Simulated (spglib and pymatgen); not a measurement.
## PrP$_{2}$: one structure

```cif
data_P8Pr4
_chemical_formula_sum 'Pr4 P8'
_space_group_name_H-M_alt 'P21/c'
_space_group_IT_number 14
_space_group_name_Hall '-P 2ybc'
_cell_length_a 4.07220
_cell_length_b 6.62568
_cell_length_c 10.21770
_cell_angle_alpha 90.000
_cell_angle_beta 105.359
_cell_angle_gamma 90.000
loop_
_space_group_symop_operation_xyz
  'x, y, z'
  '-x, -y, -z'
  '-x, y+1/2, -z+1/2'
  'x, -y+1/2, z+1/2'
loop_
_atom_site_label
_atom_site_type_symbol
_atom_site_symmetry_multiplicity
_atom_site_Wyckoff_symbol
_atom_site_fract_x
_atom_site_fract_y
_atom_site_fract_z
_atom_site_occupancy
Pr1 Pr 4 e 0.08010 0.18438 0.35790 1
P1 P 4 e 0.46708 0.33658 0.16163 1
P2 P 4 e 0.69205 0.12045 0.04557 1
```

Question: Compute the powder pattern for neutron radiation (λ = 1.5401 Å).

Answer: Simulated powder pattern, neutron, λ = 1.5401 Å (kinematic, ideal powder, no thermal factors, coherent scattering alone; the 30 strongest lines at most, above 1 %, up to 2θ = 90°):

| 2θ (°) | d (Å) | I/Imax (%) | hkl |
|---|---|---|---|
| 24.95 | 3.565 | 11 | (-1 0 2) |
| 26.88 | 3.313 | 16 | (020) |
| 28.40 | 3.140 | 22 | (-1 1 2)+(021) |
| 30.34 | 2.943 | 43 | (013) |
| 33.40 | 2.680 | 15 | (-1 1 3) |
| 35.01 | 2.560 | 100 | (-1 2 1) |
| 35.44 | 2.530 | 99 | (112) |
| 38.56 | 2.332 | 15 | (023) |
| 40.04 | 2.249 | 33 | (-1 1 4) |
| 44.89 | 2.017 | 22 | (-2 0 2) |
| 49.69 | 1.833 | 49 | (033) |
| 51.64 | 1.768 | 20 | (211) |
| 52.80 | 1.732 | 12 | (-2 2 1) |
| 53.79 | 1.702 | 23 | (-1 2 5) |
| 54.09 | 1.694 | 13 | (025) |
| 55.41 | 1.656 | 12 | (040) |
| 57.78 | 1.594 | 11 | (016) |
| 60.34 | 1.532 | 19 | (-1 4 1) |
| 63.42 | 1.465 | 25 | (-2 0 6) |
| 64.11 | 1.451 | 20 | (-2 3 3) |
| 64.63 | 1.440 | 23 | (125) |
| 66.14 | 1.411 | 34 | (231) |
| 68.47 | 1.369 | 21 | (204) |
| 71.80 | 1.313 | 13 | (051) |
| 73.69 | 1.284 | 15 | (310) |
| 73.73 | 1.284 | 24 | (-3 1 4) |
| 74.54 | 1.272 | 13 | (-1 4 5) |
| 75.87 | 1.253 | 26 | (-1 1 8) |
| 80.42 | 1.193 | 18 | (152) |
| 80.89 | 1.187 | 17 | (037) |

Coordinates from mp-1095637 of the Materials Project (computed, not measured). Worked out with spglib and pymatgen to 0.01 Å.
